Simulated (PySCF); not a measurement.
Gas-phase reaction: 3 SnO + 4 CH₂OH = 3 Sn(OH)₂ + C₃H₄ (cyclic) + HCHO (formaldehyde)

Energies from PySCF (xtb for GFN2), thermal terms from the rigid-rotor harmonic-oscillator model, ideal gas at 1 bar. † marks an energy on the PBE0/def2-TZVP geometry and frequencies; other levels use their own. Open shells (unrestricted): CH₂OH (multiplicity 2); the rest are closed-shell singlets. GFN2 has no spin-polarisation term. Sn: scalar-relativistic def2 core potential, no spin-orbit coupling. No R ln 2 is added for the mirror-image form of CH₂OH. Sn(OH)₂: computed as isolated molecules; such fragments, hydroxides, amides, oligomers or adducts are transient or little studied in the gas. The harmonic model lacks anharmonicity and excited electronic states, which grow with temperature; levels with a mode under 35 cm⁻¹ are left out. Internal rotation in CH₂OH, Sn(OH)₂ is treated as a harmonic vibration of one conformer, which makes the entropy rough.

ΔH° and ΔS° at 298 K: GFN2-xTB -1045 kJ, -286 J/K; PBE/def2-SVP -886 kJ, -308 J/K; PBE0/def2-SVP† -934 kJ, -312 J/K; PBE0/def2-TZVP -956 kJ, -312 J/K.

Problem. With the heat capacities included, give log10 K (1 bar) at 500, 600, 800, 1000, 1400 K from GFN2-xTB, PBE/def2-SVP, PBE0/def2-SVP†, PBE0/def2-TZVP.

Solution. 
| T (K) | GFN2-xTB | PBE/def2-SVP | PBE0/def2-SVP† | PBE0/def2-TZVP |
|---|---|---|---|---|
| 500 | 94.5 | 76.6 | 81.4 | 83.7 |
| 600 | 76.4 | 61.3 | 65.2 | 67.1 |
| 800 | 53.9 | 42.2 | 45.1 | 46.5 |
| 1000 | 40.5 | 30.9 | 33.1 | 34.2 |
| 1400 | 25.2 | 18.0 | 19.5 | 20.3 |
